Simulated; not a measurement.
**Unnamed-code run on ZnSe (F-43m, 2 atoms in the cell): self-consistent single point**

Method of the run: PBE, PAW files (plane waves; the unnamed code).

This input was run:

Input for the unnamed code:
```yaml
# ZnSe
crystal:
  lattice:
    - [0.00000000, 2.83244500, 2.83244500]
    - [2.83244500, 0.00000000, 2.83244500]
    - [2.83244500, 2.83244500, 0.00000000]
  atoms:
    - { symbol: Zn, position: [0.00000000, 0.00000000, 0.00000000] }
    - { symbol: Se, position: [0.75000000, 0.75000000, 0.75000000] }
basis:
  ecutwfc: 420.0
kpoints:
  mp_grid: { grid: [5, 5, 5] }
hamiltonian:
  xc: pbe
  pseudopotentials: { paw: { folder: ./paw }, kind: paw }
scf:
  occupations: { method: fixed }
output:
  forces: true
  eigenvalues: true
  stress: true
```

Output (repeated stretches shortened):

```
WARN dft: RAYON_NUM_THREADS=1 ignored (pool sized by the plan → 1); use --threads N
Pseudopotentials: kind: paw
Pseudopotential: Zn, paw, valence charge 12
Pseudopotential: Se, paw, valence charge 16
Crystal: 2 atoms, lattice volume = 45.448 Å³
Basis set: ecut = 420 eV, 893 PW (Γ), exchange–correlation on 54×54×54 points (8 copies of the dense FFT grid, shifted against one another)
Bands: 18, of which v1, the nominal top of the filled ones, is band 14 counted from 1 (13 counted from 0)
Symmetry: 24 space group operations
Space group: F-43m (ITA 216), of the structure as read, at distance tolerance 3.6e-5 Å
k-points: 10 of 125 (time reversal used)
Initial density: superposition of atomic densities (chi_scale 0.1, normalization cell, long waves kept (reshape's long-wave potential 0.00 eV rms))
Initial wavefunctions: pseudopotential atomic-orbital guess
Eigensolver: davidson
Functional: x = pbe(κ = 0.804, μ = 0.2195149727645171), c = pbe(β = 0.06672455060314922)
SCF iter   1: F=—  HF=-8789.850329 eV  |F-HF|=—  |Δ(HF+E_count)|=         —  Δρ=6.16e-2  dr2=1.05e0  ethr=3.10e-3  ⟨swp⟩=4.2  Hψ=859  notcnv=0  defer=15
all-band conjugate gradients solve this SCF's bands
preconditioner: auto → none
SCF iter   2: F=—  HF=-8789.609010 eV  |F-HF|=—  |Δ(HF+E_count)|=   2.41e-1  Δρ=2.56e-2  dr2=1.96e-1  ethr=3.10e-3  ⟨swp⟩=3.0  Hψ=397  notcnv=0  defer=16
SCF iter   3: F=—  HF=-8789.523877 eV  |F-HF|=—  |Δ(HF+E_count)|=   8.51e-2  Δρ=1.24e-2  dr2=3.68e-2  ethr=7.01e-4  ⟨swp⟩=2.0  Hψ=365  notcnv=0  defer=15
SCF iter   4: F=—  HF=-8789.518306 eV  |F-HF|=—  |Δ(HF+E_count)|=   5.57e-3  Δρ=2.73e-3  dr2=1.95e-3  ethr=1.31e-4  ⟨swp⟩=2.0  Hψ=365  notcnv=0  defer=17
SCF iter   5: F=—  HF=-8789.518655 eV  |F-HF|=—  |Δ(HF+E_count)|=   3.48e-4  Δρ=9.67e-4  dr2=2.89e-4  ethr=6.97e-6  ⟨swp⟩=2.1  Hψ=296  notcnv=0  defer=17
SCF iter   6: F=—  HF=-8789.518728 eV  |F-HF|=—  |Δ(HF+E_count)|=   7.37e-5  Δρ=7.65e-5  dr2=2.11e-6  ethr=1.03e-6  ⟨swp⟩=2.0  Hψ=343  notcnv=0  defer=17
SCF iter   7: F=—  HF=-8789.518727 eV  |F-HF|=—  |Δ(HF+E_count)|=   1.26e-6  Δρ=3.26e-5  dr2=4.48e-7  ethr=7.55e-9  ⟨swp⟩=2.0  Hψ=320  notcnv=0
SCF iter   8: F=-8789.518727 eV  HF=-8789.518727 eV  |F-HF|=3.02e-8  |Δ(HF+E_count)|=   1.04e-7  Δρ=1.25e-5  dr2=3.89e-8  ethr=3.57e-10  ⟨swp⟩=6.9  Hψ=992  notcnv=0
SCF 1 converged in 8 iterations: F = -8789.518727 eV  dr2 = 3.89e-8
SCF converged after 8 iterations
Free energy (F): -8789.518727 eV
Harris-Foulkes:  -8789.518727 eV  (|F-HF|=3.02e-8)
Internal energy: -8789.518727 eV  (E = F + TS)
E sigma→0 (E₀):  -8789.518727 eV
Fermi energy:    6.570846 eV
--- Per-component energies (eV) ---
  E_band       = -387.462634
  E_kinetic    = 258.470983
  E_local      = -4838.211135  (includes V_loc(G=0)·N_el)
  E_nonlocal   = 466.012782
  E_hartree    = 2238.218153
  E_xc         = -163.604596
  E_vxc        = -141.492962  (∫ρ·V_xc dr)
  E_paw        = -4028.159753  (= ΣΔE_a)
  E_vpaw       = -608.683991  (= ΣTr[D̂ρ^β])
  E_aug_tail   = -0.000656  (compensation charges beyond the density's cutoff)
  E_ewald      = -2722.244504
  E_smearing   = -0.000000  (= −TS)
  E_closure    = 0.000000  (closes the sum)
  Σ components = -8789.518727   (vs F -8789.518727, Δ=0.00e0)
--- Forces (eV/Å), atoms counted from 1 ---
  atom   1  Zn    -0.00000000     0.00000000    -0.00000000
  atom   2  Se     0.00000000     0.00000000    -0.00000000
  max |Σ_I F_I| component: 2.06e-16 eV/Å
--- Stress (GPa, compression-positive) ---
        2.288987      -0.000000      -0.000000
        0.000000       2.288987       0.000000
       -0.000000       0.000000       2.288987
  P = ⅓ Tr σ = 2.2890 GPa (22.890 kbar)
  The stress holds the Pulay correction. Without it, at fixed plane waves, as pw.x and ABINIT print it: P = 2.2236 GPa
--- Band table (eV; the first three rows and the last of 10) ---
  k-point 0: bands = ["-40.2792", "-40.2792", "-40.2792", "-40.2749", "-40.2749", "-6.7056", "0.0153", "0.0153", "0.0153", "0.3862", "0.3862", "6.5708", "6.5708", "6.5708", "7.8569", "12.3716", "12.3716", "12.3716"]
  k-point 1: bands = ["-40.2792", "-40.2792", "-40.2792", "-40.2749", "-40.2749", "-6.4588", "0.0445", "0.0515", "0.0515", "0.3847", "0.3847", "4.1953", "6.2283", "6.2283", "9.2484", "12.6521", "12.8856", "12.8856"]
  k-point 2: bands = ["-40.2793", "-40.2791", "-40.2791", "-40.2749", "-40.2749", "-5.9972", "0.0974", "0.0974", "0.3349", "0.3994", "0.3994", "1.8451", "5.7697", "5.7697", "9.1652", "13.0013", "13.0013", "14.8051"]
  k-point 9: bands = ["-40.2793", "-40.2791", "-40.2789", "-40.2749", "-40.2748", "-5.7084", "0.1267", "0.1885", "0.3146", "0.3946", "0.5822", "2.0020", "3.7516", "4.5268", "11.6081", "11.8036", "13.1655", "15.9831"]
```

The run converged in 8 iterations.

The starting cell comes from a database of computed structures (which also holds hypothetical and non-ambient phases and stackings), without a prior relaxation at this level. The unnamed code's pressure includes its estimate of the finite-basis (Pulay) stress.
